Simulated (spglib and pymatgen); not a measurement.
Simulated powder pattern, Cu Kα, λ = 1.54184 Å (kinematic, ideal powder, no thermal factors, no anomalous dispersion; the 14 strongest lines at most, above 1 %, up to 2θ = 90°):

| 2θ (°) | I/Imax (%) |
|---|---|
| 13.74 | 100 |
| 32.21 | 15 |
| 32.27 | 32 |
| 35.39 | 28 |
| 35.47 | 53 |
| 39.65 | 8.8 |
| 39.73 | 17 |
| 43.00 | 20 |
| 43.04 | 11 |
| 44.81 | 14 |
| 53.35 | 27 |
| 53.40 | 13 |
| 54.63 | 18 |
| 65.70 | 11 |

### Question
To which candidate does the pattern belong?
A. NaTiS2, P-3m1 (No. 164), a = b = 3.5574 Å, c = 6.7208 Å, α = β = 90.00°, γ = 120.00°
B. NaPrS2, I4₁/amd, origin choice 1 (No. 141), a = b = 5.7453 Å, c = 11.9506 Å, α = β = γ = 90.00°
C. Na3(TiS2)10, Cm (No. 8), a = 5.9510 Å, b = 17.1577 Å, c = 13.0379 Å, α = γ = 90.00°, β = 98.64°
D. TiNbS4, C2/m (No. 12), a = 13.4626 Å, b = 3.4019 Å, c = 5.9113 Å, α = γ = 90.00°, β = 116.02°

### Answer
C, Na3(TiS2)10, Cm (No. 8), a = 5.9510 Å, b = 17.1577 Å, c = 13.0379 Å, α = γ = 90.00°, β = 98.64°

Other candidates: NaPrS2, DFT-relaxed, Materials Project mp-675199; NaTiS2, DFT-relaxed, Materials Project mp-752947; TiNbS4, DFT-relaxed, Materials Project mp-34289.

Coordinates from mp-675056 of the Materials Project (computed, not measured). By spglib and pymatgen, symprec 0.01 Å.
